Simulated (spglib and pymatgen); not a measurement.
```
CELL_PARAMETERS angstrom
      4.89562    -3.89062     0.00000
      4.89562     3.89062     0.00000
      0.00000     0.00000     6.16931
ATOMIC_POSITIONS crystal
  Na 0.86833 0.50927 0.25000
  Na 0.13167 0.49073 0.75000
  Na 0.50927 0.86833 0.75000
  Na 0.49073 0.13167 0.25000
  Hg 0.00000 0.00000 0.50000
  Hg 0.00000 0.00000 0.00000
  Pb 0.33860 0.66140 0.25000
  Pb 0.66140 0.33860 0.75000
```

### Question
Convert this structure to an XYZ file.

### Answer

```xyz
8
Lattice="4.8956 -3.8906 0.0000 4.8956 3.8906 0.0000 0.0000 0.0000 6.1693" Properties=species:S:1:pos:R:3 pbc="T T T"
Na     6.7442    -1.3970     1.5423
Na     3.0470     1.3970     4.6270
Na     6.7442     1.3970     4.6270
Na     3.0470    -1.3970     1.5423
Hg     0.0000     0.0000     3.0847
Hg     0.0000     0.0000     0.0000
Pb     4.8956     1.2559     1.5423
Pb     4.8956    -1.2559     4.6270
```

Coordinates from mp-1078628 of the Materials Project (computed, not measured). Analysis: spglib and pymatgen, 0.01 Å.
